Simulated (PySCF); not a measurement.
BeF, SMILES [Be+][F], charge +1. Atoms are numbered in the order given.

```xyz
2

Be     0.0000     0.0000    -0.9123
F      0.0000     0.0000     0.4055
```
Charge +1, spin multiplicity 1.

Coordinates come from a PBE0-D3(BJ)/def2-TZVPD optimisation. The spin state was assumed, not searched.

Vertical ionisation energy (IE) and electron affinity (EA) in eV. Rows of orbital energies are one-electron estimates. Where ΔSCF, EOM or ADC give a negative EA the extra electron is unbound and the value depends on the basis.

```csv
level,IE,EA
"−ε(HOMO), −ε(LUMO), M06-2X/def2-TZVPD (PySCF)",___,___
"−ε(HOMO), −ε(LUMO), B3LYP/def2-TZVPD (PySCF)",19.12,11.75
```

Question: Fill in the missing entries. (Estimate from the structure and the level; the computed values follow.)

Answer: 
- −ε(HOMO), −ε(LUMO), M06-2X/def2-TZVPD (PySCF), IE: 21.41
- −ε(HOMO), −ε(LUMO), M06-2X/def2-TZVPD (PySCF), EA: 11.01
